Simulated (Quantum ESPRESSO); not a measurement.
Band energies of KYO$_{2}$ at -1.5 % isotropic strain

```
CELL_PARAMETERS angstrom
      1.69170     0.97671     6.05179
     -1.69170     0.97671     6.05179
      0.00000    -1.95341     6.05179
ATOMIC_POSITIONS crystal
  O  0.23015 0.23015 0.23015
  O  0.76985 0.76985 0.76985
  K  0.00000 0.00000 0.00000
  Y  0.50000 0.50000 0.50000
```

PBEsol (Quantum ESPRESSO, PseudoDojo norm-conserving, 84 Ry, without SOC); path ΓLB1,BZΓX,QFP1Z,LP; energies in eV from the valence-band maximum.

```csv
k (1/Å),point,band 12,band 13,band 14,band 15,band 16,band 17,band 18,band 19
0.00,Γ,-1.88,-1.88,-0.22,0.00,0.00,4.69,6.28,6.28
0.22,,-1.85,-1.81,-0.35,-0.21,-0.08,5.06,6.06,6.50
0.54,,-1.71,-1.55,-1.17,-0.32,-0.17,5.40,6.15,7.06
0.87,,-1.55,-1.43,-0.92,-0.47,-0.39,5.02,6.13,7.21
1.09,L,-1.42,-1.17,-1.03,-0.67,-0.38,4.95,6.03,7.32
1.43,,-1.75,-1.04,-0.98,-0.87,-0.38,5.49,6.71,6.78
1.77,B1,-1.68,-1.43,-0.96,-0.94,-0.41,5.55,6.46,7.06
1.77,B,-1.68,-1.43,-0.96,-0.94,-0.41,5.55,6.46,7.06
1.98,,-1.72,-1.29,-0.95,-0.95,-0.41,5.27,5.94,7.80
2.20,,-1.88,-1.40,-0.88,-0.83,-0.21,5.30,5.56,7.41
2.52,,-1.97,-1.63,-0.63,-0.49,-0.17,5.43,5.84,6.51
2.84,,-1.88,-1.80,-0.90,-0.16,-0.13,5.70,6.24,6.41
2.94,Z,-1.82,-1.82,-0.99,-0.11,-0.11,5.73,6.24,6.46
3.07,,-1.83,-1.83,-0.85,-0.10,-0.10,5.53,6.28,6.43
3.46,Γ,-1.88,-1.88,-0.22,0.00,0.00,4.69,6.28,6.28
3.76,,-1.83,-1.74,-0.56,-0.21,-0.17,5.32,6.01,6.53
4.05,,-1.77,-1.70,-1.00,-0.60,-0.19,5.85,6.07,6.97
4.24,,-1.58,-1.55,-0.92,-0.78,-0.20,5.95,5.99,7.11
4.54,,-1.49,-1.38,-1.15,-0.78,-0.29,5.79,6.45,7.11
4.73,X,-1.62,-1.45,-0.98,-0.93,-0.39,5.59,6.64,6.84
4.73,Q,-1.62,-1.45,-0.98,-0.93,-0.39,5.59,6.64,6.84
4.97,,-1.52,-1.25,-0.89,-0.75,-0.39,4.76,6.70,7.48
5.32,F,-1.56,-1.38,-0.81,-0.23,-0.22,3.96,6.79,8.20
5.32,P1,-1.54,-1.30,-0.92,-0.29,-0.25,4.11,6.79,7.79
5.49,,-1.54,-1.32,-1.07,-0.26,-0.20,4.18,6.74,7.54
5.74,,-1.71,-1.56,-0.98,-0.29,-0.13,4.67,6.49,6.83
5.91,,-1.92,-1.64,-0.74,-0.26,-0.24,5.13,6.31,6.51
6.17,,-1.94,-1.78,-0.78,-0.23,-0.15,5.66,6.21,6.41
6.34,Z,-1.82,-1.82,-0.99,-0.11,-0.11,5.73,6.24,6.46
6.34,L,-1.42,-1.17,-1.03,-0.67,-0.38,4.95,6.03,7.32
6.69,P,-1.54,-1.30,-0.92,-0.29,-0.25,4.11,6.79,7.79
```

The PBEsol gap is indirect, 3.96 eV, from Γ to F; the smallest direct gap is 4.19 eV.

Geometry strained from the cell relaxed with PBEsol, atoms relaxed again.

The structure is a Materials Project entry; no match was found in the copy of COD used, and its stability was not checked.
